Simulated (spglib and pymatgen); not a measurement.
Space group Pca2₁ (No. 29); a = 5.6411 Å, b = 11.0681 Å, c = 5.7123 Å, α = β = γ = 90.00°

| atom | site | symmetry | x | y | z |
|---|---|---|---|---|---|
| Bi | 4a | 1 | 0.4832 | 0.1097 | 0.3075 |
| I | 4a | 1 | 0.0026 | 0.3667 | 0.3303 |
| O | 4a | 1 | 0.2404 | 0.0002 | 0.0701 |
| O | 4a | 1 | 0.1211 | 0.2197 | 0.4238 |
| O | 4a | 1 | 0.3469 | 0.7036 | 0.0839 |
| O | 4a | 1 | 0.2544 | 0.4312 | 0.1728 |

Task: Describe the stacking of atomic layers parallel to (010) and the surface mesh of an ideal cut.

Result: Surface mesh 5.641 Å × 5.712 Å, angle 90.0°, area 32.22 Å². The stacking repeats (up to a lateral shift) every 11.068 Å. Layers (atoms within 0.1 Å grouped), per mesh:

| layer | height (Å) | atoms | gap to next (Å) |
|---|---|---|---|
| 1 | 0.00 | O2 | 0.71 |
| 2 | 0.71 | I2 | 0.78 |
| 3 | 1.49 | O2 | 0.85 |
| 4 | 2.34 | O2 | 1.22 |
| 5 | 3.56 | Bi2 | 1.21 |
| 6 | 4.77 | O4 | 1.21 |
| 7 | 5.99 | Bi2 | 1.22 |
| 8 | 7.20 | O2 | 0.85 |
| 9 | 8.05 | O2 | 0.78 |
| 10 | 8.83 | I2 | 0.71 |
| 11 | 9.55 | O2 | 1.52 |

Structure: Materials Project mp-1191266, relaxed with DFT. Worked out with spglib and pymatgen to 0.01 Å.
